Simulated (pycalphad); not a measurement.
All values are pycalphad results on the COST 507 light-alloy database (1999) (1 atm), not direct measurements. The database dates from 1999; later assessments differ in places, in temperatures and in the compounds included.

Molar enthalpy of Ce-87.2Al (at.%) in equilibrium (SER reference):

```json
[
 {"T (K)": "1750", "H (kJ/mol)": "36.08", "phases": "liquid"},
 {"T (K)": "1650", "H (kJ/mol)": "32.67", "phases": "liquid"},
 {"T (K)": "1550", "H (kJ/mol)": "29.23", "phases": "liquid"},
 {"T (K)": "1500", "H (kJ/mol)": "27.51", "phases": "liquid"},
 {"T (K)": "1450", "H (kJ/mol)": "25.77", "phases": "liquid"},
 {"T (K)": "1350", "H (kJ/mol)": "18.24", "phases": "liquid + AL11_CEND3H"},
 {"T (K)": "1250", "H (kJ/mol)": "12.34", "phases": "liquid + AL11_CEND3L"},
 {"T (K)": "1150", "H (kJ/mol)": "7.77", "phases": "liquid + AL11_CEND3L"},
 {"T (K)": "1050", "H (kJ/mol)": "3.73", "phases": "liquid + AL11_CEND3L"},
 {"T (K)": "950", "H (kJ/mol)": "-0.04", "phases": "AL11_CEND3L + liquid"},
 {"T (K)": "850", "H (kJ/mol)": "-8.40", "phases": "AL11_CEND3L + fcc"},
 {"T (K)": "800", "H (kJ/mol)": "-9.99", "phases": "AL11_CEND3L + fcc"},
 {"T (K)": "750", "H (kJ/mol)": "-11.54", "phases": "AL11_CEND3L + fcc"},
 {"T (K)": "650", "H (kJ/mol)": "-14.51", "phases": "AL11_CEND3L + fcc"},
 {"T (K)": "550", "H (kJ/mol)": "-17.36", "phases": "AL11_CEND3L + fcc"}
]
```

Cooling from 1450 K to 850 K, across the freezing range, releases 34.2 kJ/mol, or 824 J/g. The slope is 35 J/(mol K) in the liquid and 32 J/(mol K) just below the solidus, where it includes any heat of precipitation. Liquidus 1425 K, solidus 897 K. Changes were sought between steps of 50 K, so a narrower field can be missed.

Database names, with the compositions (at.%) that they take in these runs: AL11_CEND3H: Al 79 Ce 21; AL11_CEND3L: Al 79 Ce 21.
